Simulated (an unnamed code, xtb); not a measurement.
One start relaxed at several levels (xtb for GFN2-xTB, else the unnamed code in def2-TZVP; the unnamed code runs unrestricted): Al(Me)2(NH3) (intended: bonds 2 Al–C, 1 Al–N, 6 C–H, 3 H–N), bond C6-H7 stretched by 0.5 A.

```xyz
13

Al     0.0575     1.0749     0.1708
C     -1.3272     0.6285    -1.2645
H     -1.0074     0.9533    -2.2614
H     -2.2742     1.1430    -1.0768
H     -1.5832    -0.4347    -1.3577
C     -0.0693     0.0488     1.9312
H      1.2791    -0.6823     2.3743
H     -0.8536    -0.7197     1.9325
H     -0.3243     0.7256     2.7529
N      1.3964    -0.4716    -0.6979
H      0.8578    -1.3234    -0.5698
H      2.2942    -0.5944    -0.2425
H      1.5540    -0.3481    -1.6915
```
Charge 0, spin multiplicity 2.

Bonds are judged by distance (1.2 times the sum of covalent radii, 1.32 for bridging hydrogen, 1.5 where pieces are held stiffly; atoms across a flat four-ring of two O, N, S or halogen bridges, and doubly bridged s-block atoms, are not joined).

The multiplicity alone is fixed; the levels may sit in different spatial states.

| level | first stationary point | lowering from it (kcal/mol) | final structure | point group | Al–C bonds (Å) | Al–N bonds (Å) | C–H bonds (Å) | lowest mode (cm⁻¹) | rough cost (core-s, shared machine) |
|---|---|---|---|---|---|---|---|---|---|
| GFN2-xTB | minimum | 0.0 | same bonds | Cs | 2.039 | 2.220 | 1.095 to 1.098 | 77 | - |
| PBE | minimum | 0.0 | same bonds | Cs | 1.999 | 2.117 | 1.102 to 1.106 | 92 | 600 |
| PBE0 | minimum | 0.0 | same bonds | Cs | ? | ? | 1.095 to 1.098 | 95 | 800 |

Task: Estimate the withheld PBE0 entries.

Result: 
- PBE0, Al–C bonds (Å): 1.987
- PBE0, Al–N bonds (Å): 2.094

GFN2-xTB: This xTB method has no spin polarisation; the multiplicity only sets the occupations.
PBE, PBE0: At the end point <S²> = 0.75.
